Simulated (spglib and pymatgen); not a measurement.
Simulated powder pattern, Fe Kα, λ = 1.93735 Å (kinematic, ideal powder, no thermal factors, no anomalous dispersion; the 14 strongest lines at most, above 1 %, up to 2θ = 90°):

| 2θ (°) | I/Imax (%) |
|---|---|
| 31.01 | 22 |
| 31.17 | 7.9 |
| 44.86 | 36 |
| 45.77 | 100 |
| 45.88 | 41 |
| 50.56 | 11 |
| 52.78 | 16 |
| 55.07 | 30 |
| 55.37 | 42 |
| 74.42 | 21 |
| 77.36 | 11 |
| 78.01 | 6.9 |
| 79.78 | 9.9 |
| 86.68 | 8.1 |

### Question
To which candidate does the pattern belong?
A. HoNiGe, Pnma (No. 62), a = 6.8594 Å, b = 4.1904 Å, c = 7.2112 Å, α = β = γ = 90.00°
B. HoCdNi4, F-43m (No. 216), a = b = c = 6.9448 Å, α = β = γ = 90.00°
C. Ho2GaNi2, Immm (No. 71), a = 4.1663 Å, b = 5.2909 Å, c = 8.1075 Å, α = β = γ = 90.00°
D. HoNiGe3, Cmmm (No. 65), a = 4.0509 Å, b = 21.4454 Å, c = 4.0633 Å, α = β = γ = 90.00°

### Answer
A, HoNiGe, Pnma (No. 62), a = 6.8594 Å, b = 4.1904 Å, c = 7.2112 Å, α = β = γ = 90.00°

Other candidates: HoCdNi4, DFT-relaxed, Materials Project mp-1077332; HoNiGe3, DFT-relaxed, Materials Project mp-1079921; Ho2GaNi2, DFT-relaxed, Materials Project mp-1207237.

Structure: Materials Project mp-542171, relaxed with DFT. Analysis: spglib and pymatgen, 0.01 Å.
